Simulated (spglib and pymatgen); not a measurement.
# DyNbO$_{4}$: one structure

```yaml
crystal:
  lattice:
    - [5.12420, 0.00000, 0.00000]
    - [0.00000, 5.43877, 0.00000]
    - [-0.51785, 0.00000, 5.30388]
  atoms:
    - { symbol: Dy, position: [0.00000, 0.24099, 0.25000] }
    - { symbol: Dy, position: [0.00000, 0.75901, 0.75000] }
    - { symbol: Nb, position: [0.50000, 0.70568, 0.25000] }
    - { symbol: Nb, position: [0.50000, 0.29432, 0.75000] }
    - { symbol: O, position: [0.25142, 0.92418, 0.09179] }
    - { symbol: O, position: [0.74858, 0.07582, 0.90821] }
    - { symbol: O, position: [0.74858, 0.92418, 0.40821] }
    - { symbol: O, position: [0.25142, 0.07582, 0.59179] }
    - { symbol: O, position: [0.26201, 0.44092, 0.98098] }
    - { symbol: O, position: [0.73799, 0.55908, 0.01902] }
    - { symbol: O, position: [0.73799, 0.44092, 0.51902] }
    - { symbol: O, position: [0.26201, 0.55908, 0.48098] }
```

Task: Give it as an XYZ file.

Result: 
```xyz
12
Lattice="5.1242 0.0000 0.0000 0.0000 5.4388 0.0000 -0.5179 0.0000 5.3039" Properties=species:S:1:pos:R:3 pbc="T T T"
Dy    -0.1295     1.3107     1.3260
Dy    -0.3884     4.1281     3.9779
Nb     2.4326     3.8380     1.3260
Nb     2.1737     1.6007     3.9779
O      1.2408     5.0264     0.4868
O      3.3656     0.4124     4.8170
O      3.6245     5.0264     2.1651
O      0.9819     0.4124     3.1388
O      0.8346     2.3981     5.2030
O      3.7718     3.0407     0.1009
O      3.5128     2.3981     2.7528
O      1.0935     3.0407     2.5511
```

Coordinates from mp-1178380 of the Materials Project (computed, not measured). Worked out with spglib and pymatgen to 0.01 Å.
